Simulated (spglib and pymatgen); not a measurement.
# La$_{3}$W(ClO$_{2}$)$_{3}$ in P6₃/m

Space group P6₃/m (No. 176); a = b = 9.4343 Å, c = 5.4442 Å, α = β = 90.00°, γ = 120.00°

```csv
atom,site,symmetry,x,y,z
La,6h,m..,0.4052,0.0903,0.2500
W,2c,-6..,0.3333,0.6667,0.2500
Cl,6h,m..,0.1931,0.2410,0.2500
O,12i,1,0.1628,0.5265,0.0217
```

Task: Expand the sites to the full conventional cell.

Result: 26 atoms, in fractional coordinates:

| atom | x | y | z |
|---|---|---|---|
| La | 0.0903 | 0.6851 | 0.7500 |
| La | 0.3149 | 0.4052 | 0.7500 |
| La | 0.4052 | 0.0903 | 0.2500 |
| La | 0.5948 | 0.9097 | 0.7500 |
| La | 0.6851 | 0.5948 | 0.2500 |
| La | 0.9097 | 0.3149 | 0.2500 |
| W | 0.3333 | 0.6667 | 0.2500 |
| W | 0.6667 | 0.3333 | 0.7500 |
| Cl | 0.0479 | 0.8069 | 0.2500 |
| Cl | 0.1931 | 0.2410 | 0.2500 |
| Cl | 0.2410 | 0.0479 | 0.7500 |
| Cl | 0.7590 | 0.9521 | 0.2500 |
| Cl | 0.8069 | 0.7590 | 0.7500 |
| Cl | 0.9521 | 0.1931 | 0.7500 |
| O | 0.1628 | 0.5265 | 0.0217 |
| O | 0.1628 | 0.5265 | 0.4783 |
| O | 0.3637 | 0.8372 | 0.0217 |
| O | 0.3637 | 0.8372 | 0.4783 |
| O | 0.4735 | 0.6363 | 0.0217 |
| O | 0.4735 | 0.6363 | 0.4783 |
| O | 0.5265 | 0.3637 | 0.5217 |
| O | 0.5265 | 0.3637 | 0.9783 |
| O | 0.6363 | 0.1628 | 0.5217 |
| O | 0.6363 | 0.1628 | 0.9783 |
| O | 0.8372 | 0.4735 | 0.5217 |
| O | 0.8372 | 0.4735 | 0.9783 |

Coordinates from mp-23117 of the Materials Project (computed, not measured). Worked out with spglib and pymatgen to 0.01 Å.
